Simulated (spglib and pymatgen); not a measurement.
## K2RbPdF5: a form to analyse

Space group P4/mbm (No. 127); a = b = 7.353 Å, c = 6.359 Å, α = β = γ = 90.00°

| atom | site | symmetry | x | y | z |
|---|---|---|---|---|---|
| K | 4h | m.2m | 0.1765 | 0.3235 | 0.5000 |
| Rb | 2a | 4/m.. | 0.0000 | 0.0000 | 0.0000 |
| Pd | 2d | m.mm | 0.0000 | 0.5000 | 0.0000 |
| F | 8k | ..m | 0.3652 | 0.1348 | 0.2218 |
| F | 2b | 4/m.. | 0.5000 | 0.5000 | 0.5000 |

Task: With the formal charges K +1, Rb +1, Pd +2, F -1, give the electrostatic site potentials and the Ewald energy per formula unit.

Result: Ewald energy -58.11 eV per K2RbPdF5 (-5607 kJ/mol). Potentials: K (4h) -10.38 V, Rb (2a) -7.62 V, Pd (2d) -18.91 V, F (8k) 10.71 V, F (2b) 7.18 V (zero of potential: the cell average). This is the point-charge term alone, without repulsion, polarisation or covalency.

The structure is the DFT-relaxed one (GGA, GGA+U or r2SCAN) of Materials Project entry mp-14334. (spglib and pymatgen; tolerance 0.01 Å.)
